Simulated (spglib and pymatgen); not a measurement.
## PrYMg₄: one structure

A powder of PrYMg4 is cubic.

Simulated powder pattern, Cu Kα, λ = 1.54184 Å (kinematic, ideal powder, no thermal factors, no anomalous dispersion; the 18 strongest lines at most, above 1 %, up to 2θ = 90°):

```json
[
 {"2θ (°)": "17.81", "I/Imax (%)": "48"},
 {"2θ (°)": "20.59", "I/Imax (%)": "4.7"},
 {"2θ (°)": "29.28", "I/Imax (%)": "86"},
 {"2θ (°)": "34.48", "I/Imax (%)": "100"},
 {"2θ (°)": "36.07", "I/Imax (%)": "8.2"},
 {"2θ (°)": "41.89", "I/Imax (%)": "5.0"},
 {"2θ (°)": "45.85", "I/Imax (%)": "13"},
 {"2θ (°)": "47.12", "I/Imax (%)": "2.2"},
 {"2θ (°)": "51.93", "I/Imax (%)": "35"},
 {"2θ (°)": "55.34", "I/Imax (%)": "34"},
 {"2θ (°)": "60.74", "I/Imax (%)": "22"},
 {"2θ (°)": "63.84", "I/Imax (%)": "9.7"},
 {"2θ (°)": "68.84", "I/Imax (%)": "15"},
 {"2θ (°)": "71.75", "I/Imax (%)": "11"},
 {"2θ (°)": "72.72", "I/Imax (%)": "2.9"},
 {"2θ (°)": "79.32", "I/Imax (%)": "5.5"},
 {"2θ (°)": "83.95", "I/Imax (%)": "17"},
 {"2θ (°)": "86.70", "I/Imax (%)": "21"}
]
```

Problem. What lattice and cell parameters give these lines?

Solution. With 1/d² = (h² + k² + l²)/a², the values of sin²θ stand in the ratios 3 : 4 : 8 : 11 : 12 : 16 : 19 : 20 : 24 : 27 : 32 : 35 : 40 : 43 : 44 : 51 : 56 : 59. Centring F, a = 8.626 Å, b = 8.626 Å, c = 8.626 Å, α = 90.00°, β = 90.00°, γ = 90.00°. Lines: 17.81° (111), 20.59° (200), 29.28° (220), 34.48° (311), 36.07° (222), 41.89° (400), 45.85° (331), 47.12° (420), 51.93° (422), 55.34° (511)+(333), 60.74° (440), 63.84° (531), 68.84° (620), 71.75° (533), 72.72° (622), 79.32° (711)+(551), 83.95° (642), 86.70° (731)+(553). The structure behind the pattern has space group F-43m (No. 216); the lines alone need not fix it.

Structure: Materials Project mp-1219717, relaxed with DFT. (spglib and pymatgen; tolerance 0.01 Å.)
